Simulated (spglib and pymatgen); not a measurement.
## BaTa6O16: a form to analyse

Space group Amm2 (No. 38); a = 3.888 Å, b = 10.293 Å, c = 15.162 Å, α = 90.00°, β = 90.00°, γ = 90.00°

```
atom  site  symmetry       x       y       z
----  ----  --------  ------  ------  ------
Ba      2b       mm2  0.5000  0.5000  0.1009
Ta      2a       mm2  0.0000  0.0000  0.0085
Ta      4d       m..  0.0000  0.1850  0.1859
Ta      2a       mm2  0.0000  0.0000  0.7955
Ta      4d       m..  0.0000  0.1859  0.4343
O       4d       m..  0.0000  0.3729  0.1965
O       4d       m..  0.0000  0.1986  0.0484
O       4d       m..  0.0000  0.3774  0.3955
O       2a       mm2  0.0000  0.0000  0.4779
O       4d       m..  0.0000  0.1503  0.3120
O       2a       mm2  0.0000  0.0000  0.1435
O       4e       m..  0.5000  0.1769  0.4522
O       4e       m..  0.5000  0.1907  0.1818
O       2b       mm2  0.5000  0.5000  0.5036
O       2b       mm2  0.5000  0.5000  0.2869
```

Task: List the spots of the zero-order Laue zone for the beam along [111].

Result: one of each Friedel pair, out to 0.76 1/Å (kinematic intensities, thin crystal, no double diffraction; above 0.5 % of the strongest):

```tsv
hkl	g (1/Å)	d (Å)	I (%)
0 1 -1	0.117	8.516	5.0
0 2 -2	0.235	4.258	4.3
0 3 -3	0.352	2.839	39
0 4 -4	0.470	2.129	23
2 -1 -1	0.528	1.895	0.8
2 0 -2	0.531	1.883	1.1
2 1 -3	0.560	1.787	2.1
0 5 -5	0.587	1.703	100
2 -3 1	0.595	1.681	49
2 2 -4	0.610	1.640	44
2 -4 2	0.658	1.520	4.2
2 3 -5	0.677	1.477	5.3
0 6 -6	0.705	1.419	8.4
2 -5 3	0.735	1.361	15
2 4 -6	0.756	1.322	6.0
```

The structure is the DFT-relaxed one (GGA, GGA+U or r2SCAN) of Materials Project entry mp-769349. Analysis: spglib and pymatgen, 0.01 Å.
